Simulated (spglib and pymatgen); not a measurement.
Film: TiNiAs, Pnma (No. 62), a = 6.2543 Å, b = 3.7505 Å, c = 7.1350 Å, α = β = γ = 90.00°.

Substrate: ZnO, P6₃mc (No. 186), a = b = 3.2373 Å, c = 5.2221 Å, α = β = 90.00°, γ = 120.00°; face (001).

### Question
Find a small coincidence cell for low-index faces of TiNiAs on ZnO (001), and its misfit.

### Answer
One answer among several that fit: lattice matching after Zur and McGill, cells up to 250 Å², about 3 % in length and 1 % in angle, strain as put on the film; geometry alone, chemistry at the interface ignored.

```csv
film face,film meshes,substrate meshes,area (Å²),side 1 (Å),side 2 (Å),angle (°),strain 1 (%),strain 2 (%)
(100),9,27,245.1,14.84,16.82,79.1,+0.5,+1.3
(010),4,19,172.5,14.11,14.11,60.0,-1.1,-2.0
(001),none,–,–,–,–,–,–,–
(110),none,–,–,–,–,–,–,–
```

ZnO: Structure: Materials Project mp-2133, relaxed with DFT.

The structure is the DFT-relaxed one (GGA, GGA+U or r2SCAN) of Materials Project entry mp-1102086. Analysis: spglib and pymatgen, 0.01 Å.
